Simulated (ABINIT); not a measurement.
Worked example: self-consistent single point of NaI (P1, 2 atoms in the cell) in ABINIT.

Method of the run: PBEsol, norm-conserving pseudopotentials (PseudoDojo nc-sr-04 PBEsol standard) (plane waves; ABINIT).

```
NaI
1.0
    0.00000     3.21866     3.21866
    3.21866     0.00000     3.21866
    3.21866     3.21866     0.00000
Na I
1 1
Direct
  0.00380   0.99879   0.99524
  0.49620   0.50121   0.50476
```

Reference input (self-consistent single point, DFT, PBE, plane waves, norm-conserving pseudopotentials (PseudoDojo nc-sr-05 PBE standard)): pseudos = [Na.upf, I.upf]; ecut = 44 Ha; ixc = 11; occopt = 3; tsmear = 0.02 eV; ngkpt = 5 5 5; nshiftk = 1; shiftk = 0 0 0; potentials = PseudoDojo nc-sr-05 PBE standard; nband = 13; kptopt = 1; nstep = 100. This run's input differs from it in these lines:

```diff
@@ -1,2 +1,2 @@
-# NaI, PseudoDojo nc-sr-05 PBE standard
+# NaI, PseudoDojo nc-sr-04 PBEsol standard
 pp_dirpath "./"
@@ -16,3 +16,3 @@
 ecut 44 Ha
-ixc 11
+ixc -116133
 occopt 3
```

Its files differ too (potentials: PseudoDojo nc-sr-05 PBE standard → PseudoDojo nc-sr-04 PBEsol standard).

Output, abridged:

```
--- !BeginCycle
solver: {iscf: 7, nstep: 100, nline: 4, wfoptalg: 0, }
tolerances: {tolvrs: 1.00E-12, }
...

     iter   Etot(hartree)      deltaE(h)  residm     vres2
 ETOT  1  -58.622375108935    -5.862E+01 3.714E-01 3.921E+01
 ETOT  2  -58.676402238525    -5.403E-02 3.685E-03 5.046E+00
 ETOT  3  -58.676900648266    -4.984E-04 8.891E-04 2.868E-01
 ETOT  4  -58.676940542428    -3.989E-05 5.222E-04 9.916E-02
 ETOT  5  -58.676944636601    -4.094E-06 7.035E-04 2.838E-03
   [... 3 lines left out ...]
 ETOT  9  -58.676944734936    -1.698E-12 1.016E-04 4.587E-10
 ETOT 10  -58.676944734936     5.755E-13 3.216E-05 6.480E-11
 ETOT 11  -58.676944734936     9.948E-14 2.701E-05 1.980E-12
 ETOT 12  -58.676944734936     1.918E-13 8.195E-06 1.218E-13
 At SCF step   12       vres2   =  1.22E-13 < tolvrs=  1.00E-12 =>converged.

 Cartesian components of stress tensor (hartree/bohr^3)
  sigma(1 1)=  8.28859568E-06  sigma(3 2)= -1.43815796E-08
  sigma(2 2)=  9.30843664E-06  sigma(3 1)= -9.11090589E-08
  sigma(3 3)=  9.13965915E-06  sigma(2 1)=  3.38736517E-08

 ----iterations are completed or convergence reached----

 reduced coordinates (array xred) for    2 atoms
       0.003798000000      0.998790000000      0.995236000000
       0.496202000000      0.501210000000      0.504764000000
 cartesian forces (eV/Angstrom) at end:
    1      0.03910635735996     0.00624240585906    -0.01673681620829
    2     -0.03910635735996    -0.00624240585906     0.01673681620829
 frms,max,avg= 2.4822005E-02 3.9106357E-02   3.243E-03  4.936E-04 -1.313E-03 e/A
   [... lines left out ...]
 Fermi (or HOMO) energy (eV) =   2.01663   Average Vxc (eV)=  -7.92713
   [... lines left out ...]
total_energy        : -5.86769447349355E+01
total_energy_eV     : -1.59668086691434E+03
band_energy         : -9.49580853863377E+00
...

-Cartesian components of stress tensor (GPa)         [Pressure= -2.6221E-01 GPa]
- sigma(1 1)=  2.43858863E-01  sigma(3 2)= -4.23120608E-04
- sigma(2 2)=  2.73863615E-01  sigma(3 1)= -2.68052061E-03
- sigma(3 3)=  2.68898011E-01  sigma(2 1)=  9.96597071E-04

 Calculation completed.
```

The run converged in 12 iterations. Against the reference run the pressure goes from 0.72 to -0.26 GPa, the largest force goes from 0.047 to 0.043 eV/Å and the gap on the mesh goes from 3.680 to 3.548 eV.

The starting cell comes from a database of computed structures (which also holds hypothetical and non-ambient phases and stackings), without a prior relaxation at this level. Its atoms were displaced at random from the sites of space group no. 225. Spin-orbit coupling is off.

Cost on one core of a shared machine: roughly 2 min.
